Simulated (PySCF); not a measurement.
Gas-phase reaction: GeCl2 + 2 HCl → GeCl4 + H2

Computed with PySCF and rigid-rotor harmonic-oscillator thermochemistry at 1 bar. † marks an energy on the PBE0/def2-TZVP geometry and frequencies. CCSD(T) freezes the core. All species are closed-shell singlets. B3LYP is the form with VWN-RPA correlation. Ge: all electrons, no relativistic terms. CCSD(T) isn't extrapolated to the basis-set limit.

CCSD(T)/def2-TZVPP† gives ΔH°(298 K) = -166 kJ.

### Question
What do ωB97X-V/def2-TZVP†, BLYP/def2-TZVP†, B3LYP/def2-TZVP† give?

### Answer
ωB97X-V/def2-TZVP†: -174 kJ; BLYP/def2-TZVP†: -97 kJ; B3LYP/def2-TZVP†: -119 kJ. For scale, ΔH°(298 K) is -166 kJ at this level, -158 kJ at ωB97M-V/def2-TZVP†, and runs from -190 to -83 kJ over the 20 levels computed.
